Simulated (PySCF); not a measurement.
Gas-phase reaction: 3 NH3 + 3 AlHCl2 = AlH3.NH3 + 2 AlCl3.NH3

Computed with PySCF and rigid-rotor harmonic-oscillator thermochemistry at 1 bar. † marks an energy on the PBE0/def2-TZVP geometry and frequencies; other levels use their own. 6-31G* has spherical d functions here. All species are closed-shell singlets. B3LYP is the form with VWN-RPA correlation. Adducts (AlH3.NH3, AlCl3.NH3) have no counterpoise correction, and HF, PBE, BLYP, B3LYP and PBE0 lack dispersion. AlHCl2, AlH3.NH3: computed as isolated molecules; such fragments, hydroxides, amides, oligomers or adducts are transient or little studied in the gas.

| level | ΔH°(298 K), kJ |
|---|---|
| B3LYP/6-31G* | -416 |
| PBE/def2-SVP | ___ |
| PBE/def2-TZVP† | ___ |
| PBE0/def2-TZVP | -389 |
| r2SCAN/def2-TZVP† | -408 |

Problem. Some entries are withheld; supply them.

Solution. 
- PBE/def2-SVP, ΔH°(298 K), kJ: -441
- PBE/def2-TZVP†, ΔH°(298 K), kJ: -362
